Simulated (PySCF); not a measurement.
Gas-phase reaction: In(CH3)3 → InH3 + C3H6 (cyclic)

Energies from PySCF, thermal terms from the rigid-rotor harmonic-oscillator model, ideal gas at 1 bar. † marks an energy on the PBE0/def2-TZVP geometry and frequencies; other levels use their own. MP2 and CCSD(T) freeze the core. All species are closed-shell singlets. In: scalar-relativistic def2 core potential, no spin-orbit coupling. InH3: computed as isolated molecules; such fragments, hydroxides, amides, oligomers or adducts are transient or little studied in the gas. MP2 isn't extrapolated to the basis-set limit. CCSD(T) isn't extrapolated to the basis-set limit.

| level | ΔH°(298 K), kJ |
|---|---|
| CCSD(T)/def2-SVP† | 142 |
| M06-2X/def2-TZVP† | … |
| MP2/def2-SVP† | 151 |
| MP2/def2-TZVPP† | … |
| PBE/def2-SVP | … |
| PBE/def2-TZVP† | 162 |
| PBE0/def2-SVP† | … |
| r2SCAN/def2-TZVP† | 168 |
| LDA/def2-TZVP† | 165 |

Task: Some entries are withheld; supply them.

Result: 
- M06-2X/def2-TZVP†, ΔH°(298 K), kJ: 172
- MP2/def2-TZVPP†, ΔH°(298 K), kJ: 196
- PBE/def2-SVP, ΔH°(298 K), kJ: 142
- PBE0/def2-SVP†, ΔH°(298 K), kJ: 142
